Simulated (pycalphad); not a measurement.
## Phase fractions of Al-13.4Zn-1Sn (at.%)

All values are pycalphad results on the COST 507 light-alloy database (1999) (1 atm), not direct measurements. These are 1990s assessments: newer ones move some temperatures and phases. Amounts are mole fractions of atoms.

```json
[
 {"T (°C)": "627", "liquid": "1.000", "fcc": "-", "hcp (Zn)": "-", "bct (Sn)": "-"},
 {"T (°C)": "587", "liquid": "…", "fcc": "…", "hcp (Zn)": "-", "bct (Sn)": "-"},
 {"T (°C)": "547", "liquid": "0.176", "fcc": "0.824", "hcp (Zn)": "-", "bct (Sn)": "-"},
 {"T (°C)": "507", "liquid": "0.081", "fcc": "0.919", "hcp (Zn)": "-", "bct (Sn)": "-"},
 {"T (°C)": "467", "liquid": "0.051", "fcc": "0.949", "hcp (Zn)": "-", "bct (Sn)": "-"},
 {"T (°C)": "427", "liquid": "0.037", "fcc": "0.963", "hcp (Zn)": "-", "bct (Sn)": "-"},
 {"T (°C)": "387", "liquid": "0.028", "fcc": "0.972", "hcp (Zn)": "-", "bct (Sn)": "-"},
 {"T (°C)": "347", "liquid": "0.022", "fcc": "0.978", "hcp (Zn)": "-", "bct (Sn)": "-"},
 {"T (°C)": "307", "liquid": "0.018", "fcc": "0.982", "hcp (Zn)": "-", "bct (Sn)": "-"},
 {"T (°C)": "267", "liquid": "0.015", "fcc": "0.975", "hcp (Zn)": "0.010", "bct (Sn)": "-"},
 {"T (°C)": "227", "liquid": "0.013", "fcc": "0.928", "hcp (Zn)": "0.060", "bct (Sn)": "-"},
 {"T (°C)": "187", "liquid": "-", "fcc": "0.901", "hcp (Zn)": "0.088", "bct (Sn)": "0.010"},
 {"T (°C)": "147", "liquid": "-", "fcc": "…", "hcp (Zn)": "…", "bct (Sn)": "0.010"},
 {"T (°C)": "107", "liquid": "-", "fcc": "0.873", "hcp (Zn)": "0.117", "bct (Sn)": "0.010"}
]
```

Some entries are withheld; supply them.


- 587, liquid: 0.524
- 587, fcc: 0.476
- 147, fcc: 0.885
- 147, hcp (Zn): 0.105
